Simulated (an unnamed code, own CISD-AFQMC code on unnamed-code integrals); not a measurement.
H2NS, SMILES `N[S+]` (lower singlet) (charge 1, multiplicity 1). This singlet lies 0.64 eV below the relaxed triplet at the level composite: frozen-core CCSD(T) with HF/cc-pVQZ and the correlation energy extrapolated as X^-3 from cc-pVTZ and cc-pVQZ, plus phaseless AFQMC minus CCSD(T) in cc-pVTZ // B3LYP-D3(BJ)/def2-TZVP (unnamed code).

Cartesian coordinates (Å):
```xyz
4

N     -0.1133     0.0053    -0.0011
S      1.4342    -0.0666     0.0143
H     -0.6201     0.8976    -0.0080
H     -0.7007    -0.8363    -0.0052
```
Charge +1, spin multiplicity 1.

Frozen-core correlation energies in cc-pVTZ at a geometry from B3LYP-D3(BJ)/def2-TZVP, on an HF energy of -452.84605 Ha (<S^2> = 0.00, restricted and unstable towards unrestricted orbitals). Wave-function levels are from the unnamed code, the walk from an own CISD-AFQMC code on the unnamed code integrals (time step 0.005/Ha, trial state from CCSD amplitudes, largest double 0.13).

```tsv
level	correlation energy (mHa)
MP2	-367.7
CCSD	-391.0
CCSD(T)	-409.7
```

What correlation energy does phaseless AFQMC give, and where does it lie among these levels?

-411.1 ± 0.4 mHa (one standard error). AFQMC minus each level: MP2 -43.4 mHa, CCSD -20.1 mHa, CCSD(T) -1.4 mHa.
